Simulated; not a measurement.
DFT, PBE, plane waves, the program's default PAW files: Sr2ZnMoO6, atoms displaced (from the phase in space group 225, mp-18829) (O6ZnSr2Mo), 10 atoms, spin-polarised from a ferromagnetic start (2 μB on Mo), ending non-magnetic. Basis and mesh were picked for this test and aren't claimed converged.

```yaml
cell: 5.69, 5.69, 5.69 Å; 60, 60, 60°
distance_to_the_nearest_atom: 1.87 to 2.80 Å
task: single point
k mesh: 4×4×4
hamiltonian.xc: pbe
kind_of_files: paw
scf.occupations.method: fermi_dirac
scf.occupations.width: 0.05 eV
output.forces: true
magnetization.spin_polarized: true
binding of workers (--pin): off
k-point pools (--kpoint-pools): 1
memory maximum (--max-ram): 8GiB
accuracy: medium (default)
basis.precision: auto (default)
basis.xc_grid: 2 (default)
scf.eigensolver.kind: auto (default)
scf.convergence.dr2_threshold: 1e-07 (default)
scf.lower_state_search: light (default)
k-points after symmetry (for each spin): 36
bands_at_the_start: 52
electrons: 82
plane waves at Γ: 2637
cutoff (eV): 420
FFT grid: 40×40×40
symmetry_operations: 1
```

Settings of this run: scf.mixing.algorithm = anderson, scf.mixing.preconditioner = auto, scf.mixing.ndim = 1, scf.algorithm = auto; 4 threads.

| iteration | dr2 (eV) | Hψ |
|---|---|---|
| 1 | 1.91e1 | 17839 |
| 2 | 7.10e0 | 7999 |
| 3 | 2.83e0 | 5678 |
| 4 | 1.23e0 | 4799 |
| 5 | 5.80e-1 | 5084 |
| 6 | 2.91e-1 | 4498 |
| 7 | 1.59e-1 | 4448 |
| 8 | 9.11e-2 | 4206 |
| 9 | 5.46e-2 | 3950 |
| 10 | 3.36e-2 | 3864 |
| 11 | 2.09e-2 | 3913 |
| 12 | 1.32e-2 | 3767 |
| 13 | 8.37e-3 | 3771 |
| 14 | 5.31e-3 | 3763 |
| … | … | … |
| 23 | 9.21e-5 | 3744 |
| 24 | 5.91e-5 | 3744 |
| 25 | 3.79e-5 | 3752 |
| 26 | 2.44e-5 | 3744 |
| 27 | 1.57e-5 | 3744 |
| 28 | 1.01e-5 | 3744 |
| 29 | 6.55e-6 | 3744 |
| 30 | 4.24e-6 | 3744 |
| … | … | … |
| 38 | 1.38e-7 | 3744 |
| 39 | 9.01e-8 | 9216 |
| 40 | 5.93e-8 | 10191 |
| 41 | 3.92e-8 | 7921 |
| 42 | 2.59e-8 | 7789 |
| 43 | 1.71e-8 | 7778 |
| 44 | 1.13e-8 | 7776 |
| 45 | 7.48e-9 | 7776 |

It converged after 45 SCF iterations (all cycles of the run, searches included).

Question: Which change of one setting makes this cycle converge in far fewer steps?

Answer: One answer among several that fit: scf.mixing.ndim = not set (15 SCF iterations (all cycles of the run, searches included)) or scf.mixing.ndim = 16 (16 SCF iterations (all cycles of the run, searches included)) or scf.mixing.ndim = 4 (17 SCF iterations (all cycles of the run, searches included)), all else kept. The first change moves the result by: energy under 0.001 meV/atom, forces (largest component) 0.016 meV/Å, magnetization equal as printed, absolute magnetization under 0.001 μB/atom. Counts are of single runs.

Keys are those of the program.
